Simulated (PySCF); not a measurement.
Gas-phase reaction: AlCH3 + C2H6 → Al(CH3)3

Method: PySCF energies plus ideal-gas RRHO corrections (1 bar). † marks an energy on the PBE0/def2-TZVP geometry and frequencies; other levels use their own. 6-31G* has spherical d functions here. All species are closed-shell singlets. B3LYP is the form with VWN-RPA correlation. AlCH3: computed as isolated molecules; such fragments, hydroxides, amides, oligomers or adducts are transient or little studied in the gas.

| level | ΔH°(298 K), kJ |
|---|---|
| B3LYP/6-31G* | ___ |
| HF/6-31G* | ___ |
| LDA/def2-TZVP† | -172 |
| ωB97M-V/def2-TZVP† | -156 |
| ωB97X-V/def2-TZVP† | -165 |

Some entries are withheld; supply them.


- B3LYP/6-31G*, ΔH°(298 K), kJ: -125
- HF/6-31G*, ΔH°(298 K), kJ: -114
